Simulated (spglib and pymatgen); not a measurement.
**ZrS: a form to analyse**

```
CELL_PARAMETERS angstrom
      0.00000     2.62351     2.62351
      2.62351     0.00000     2.62351
      2.62351     2.62351     0.00000
ATOMIC_POSITIONS crystal
  Zr 0.00000 0.00000 0.00000
  S  0.50000 0.50000 0.50000
```

### Question
Give the reciprocal lattice vectors (with 2π) and the volume of the Brillouin zone.

### Answer
rows in 1/Å:
```
-1.1975   1.1975   1.1975
 1.1975  -1.1975   1.1975
 1.1975   1.1975  -1.1975
```

Zone volume 6.868 Å⁻³.

### Question
How many irreducible k-points remain of a Γ-centred 14×14×14 mesh, with time reversal?

### Answer
104 of 2744.

The structure is the DFT-relaxed one (GGA, GGA+U or r2SCAN) of Materials Project entry mp-1925. (spglib and pymatgen; tolerance 0.01 Å.)
